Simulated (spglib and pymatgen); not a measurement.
```
CELL_PARAMETERS angstrom
      5.75845     0.00000     0.00000
     -2.87923     4.98696     0.00000
      0.00000     0.00000    14.81568
ATOMIC_POSITIONS crystal
  K  0.00000 0.00000 0.75000
  K  0.00000 0.00000 0.25000
  Fe 0.00000 0.00000 0.50000
  Fe 0.00000 0.00000 0.00000
  Mo 0.66667 0.33333 0.88170
  Mo 0.33333 0.66667 0.11830
  Mo 0.33333 0.66667 0.61830
  Mo 0.66667 0.33333 0.38170
  O  0.66667 0.33333 0.76360
  O  0.33333 0.66667 0.23640
  O  0.66667 0.33333 0.26360
  O  0.33333 0.66667 0.73640
  O  0.13410 0.81190 0.58120
  O  0.86590 0.18810 0.41880
  O  0.18810 0.32220 0.58120
  O  0.81190 0.67780 0.41880
  O  0.67780 0.86590 0.58120
  O  0.32220 0.13410 0.41880
  O  0.67780 0.81190 0.08120
  O  0.32220 0.18810 0.91880
  O  0.18810 0.86590 0.08120
  O  0.81190 0.13410 0.91880
  O  0.13410 0.32220 0.08120
  O  0.86590 0.67780 0.91880
```

### Question
Give the reciprocal lattice vectors (with 2π) and the volume of the Brillouin zone.

### Answer
rows in 1/Å:
```
1.0911  0.6300  0.0000
0.0000  1.2599  0.0000
0.0000  0.0000  0.4241
```

Zone volume 0.5830 Å⁻³.

### Question
Reduce the Γ-centred 12×12×4 Monkhorst–Pack mesh by symmetry and time reversal: how many points are left?

### Answer
69 of 576.

Coordinates from mp-554148 of the Materials Project (computed, not measured). Worked out with spglib and pymatgen to 0.01 Å.
